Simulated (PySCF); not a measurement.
Gas-phase reaction: H₂CSiH₂ + C₃H₆ (propylene) ⇌ CH₃SiH₃ + C₃H₄ (propyne)

Computed with PySCF (xtb for GFN2) and rigid-rotor harmonic-oscillator thermochemistry at 1 bar. † marks an energy on the PBE0/def2-TZVP geometry and frequencies; other levels use their own. MP2 and CCSD(T) freeze the core. 6-31G* has spherical d functions here. All species are closed-shell singlets. H₂CSiH₂: computed as isolated molecules; such fragments, hydroxides, amides, oligomers or adducts are transient or little studied in the gas. MP2 isn't extrapolated to the basis-set limit; its ΔH°(298 K) is -64.7 kJ in def2-SVP and -65.5 kJ in def2-TZVPP. CCSD(T) isn't extrapolated to the basis-set limit; its ΔH°(298 K) is -48.0 kJ in def2-SVP and -52.5 kJ in def2-TZVPP. The harmonic model lacks anharmonicity and excited electronic states, which grow with temperature; levels with a mode under 35 cm⁻¹ are left out. Internal rotation in C₃H₆ (propylene), CH₃SiH₃ is treated as a harmonic vibration of one conformer, which makes the entropy rough.

```
level               ΔE electronic, kJ  ΔH°(298 K), kJ  ΔS°(298 K), J/K  ΔG°(1200 K), kJ
------------------  -----------------  --------------  ---------------  ---------------
CCSD(T)/def2-SVP†                 -41             -48               -7              -42
GFN2-xTB                          -65             -70               -9              -62
HF/6-31G*                         -73             -81               -8              -75
MP2/def2-TZVPP†                   -58             -65               -7              -60
PBE/def2-SVP                      -31             -37               -8              -30
ωB97M-V/def2-TZVP†                -50             -57               -7              -51
ωB97X-V/def2-TZVP†                -54             -61               -7              -55
```
ΔH° is lowest at HF/6-31G* and highest at PBE/def2-SVP. No reference value is set beside these.
